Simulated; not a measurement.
A self-consistent single point of RuAl (P4mm, 2 atoms in the cell) with the unnamed code.

Computed with PBE (plane waves, PAW; the unnamed code).

```xyz
2
Lattice="2.9750 0.0000 0.0000 0.0000 2.9750 0.0000 0.0000 0.0000 2.9750" Properties=species:S:1:pos:R:3 pbc="T T T"
Al     1.4875     1.4875     1.5375
Ru     0.0000     0.0000     0.0000
```

Reference input (self-consistent single point, DFT, PBE, plane waves, default PAW files): basis.ecutwfc = 420 eV; kpoints.mp_grid.grid = 11 11 11; hamiltonian.xc = pbe; hamiltonian.pseudopotentials = {kind: paw} (the program's default PAW files); scf.occupations.method = fermi_dirac; scf.occupations.width = 0.1 eV. This run's input differs from it in these lines:

Input for the unnamed code:
```diff
@@ -12,3 +12,3 @@
 kpoints:
-  mp_grid: { grid: [11, 11, 11] }
+  mp_grid: { grid: [13, 13, 13], shift: [0.5, 0.5, 0.5] }
 hamiltonian:
```

The program printed (abridged):

```
SCF iter   1: F=—  HF=-6417.467484 eV  |F-HF|=—  |Δ(HF+E_count)|=         —  Δρ=4.13e-3  dr2=3.68e-3  ethr=1.77e-3  ⟨swp⟩=5.0  Hψ=14617  notcnv=0
all-band conjugate gradients solve this SCF's bands
preconditioner: auto → none
SCF iter   2: F=—  HF=-6417.466782 eV  |F-HF|=—  |Δ(HF+E_count)|=   7.03e-4  Δρ=2.42e-3  dr2=1.52e-3  ethr=1.94e-5  ⟨swp⟩=2.0  Hψ=4609  notcnv=0
SCF iter   3: F=—  HF=-6417.466464 eV  |F-HF|=—  |Δ(HF+E_count)|=   3.18e-4  Δρ=2.93e-4  dr2=1.54e-5  ethr=8.02e-6  ⟨swp⟩=2.0  Hψ=3434  notcnv=0
SCF iter   4: F=—  HF=-6417.466418 eV  |F-HF|=—  |Δ(HF+E_count)|=   4.58e-5  Δρ=8.57e-5  dr2=1.25e-6  ethr=8.09e-8  ⟨swp⟩=2.1  Hψ=3647  notcnv=0
iter 5 did not close the SCF: its close was put off for the readings that it lacked (scf_convergence_deferred on its scf_iter line)
SCF iter   5: F=-6417.466418 eV  HF=-6417.466418 eV  |F-HF|=9.80e-9  |Δ(HF+E_count)|=   1.94e-7  Δρ=1.29e-5  dr2=1.72e-8  ethr=6.60e-9  ⟨swp⟩=2.4  Hψ=4560  notcnv=0
SCF iter   6: F=-6417.466418 eV  HF=-6417.466418 eV  |F-HF|=1.25e-9  |Δ(HF+E_count)|=   2.76e-9  Δρ=3.06e-6  dr2=1.74e-9  ethr=9.04e-11  ⟨swp⟩=3.1  Hψ=9591  notcnv=0
SCF 1 converged in 6 iterations: F = -6417.466418 eV  dr2 = 1.74e-9
Free energy (F): -6417.466418 eV
Internal energy: -6417.413929 eV  (E = F + TS)
E sigma→0 (E₀):  -6417.440173 eV
Entropy (-TS):   -0.052489 eV (-26.244 meV/atom)
Fermi energy:    16.437564 eV
--- Forces (eV/Å), atoms counted from 1 ---
  atom   1  Al     0.00000000     0.00000000    -0.41449577
  atom   2  Ru     0.00000000     0.00000000     0.41455113
--- Stress (GPa, compression-positive) ---
        6.732862       0.000000       0.000000
        0.000000       6.732862       0.000000
        0.000000       0.000000       6.513627
  P = ⅓ Tr σ = 6.6598 GPa (66.598 kbar)
  The stress holds the Pulay correction. Without it, at fixed plane waves, as pw.x and ABINIT print it: P = 6.5893 GPa
```

The run converged in 6 iterations. Against the reference run the free energy falls by 2.2 meV/atom, the pressure hardly changes (6.73 to 6.66 GPa) and the largest force moves little (0.416 to 0.415 eV/Å).

The starting cell has typed, rounded lattice constants, without a prior relaxation at this level. Its lattice was rescaled by up to half a per cent. One atom was moved a little off its site on purpose. Spin polarisation is off. The unnamed code's pressure includes its estimate of the finite-basis (Pulay) stress.
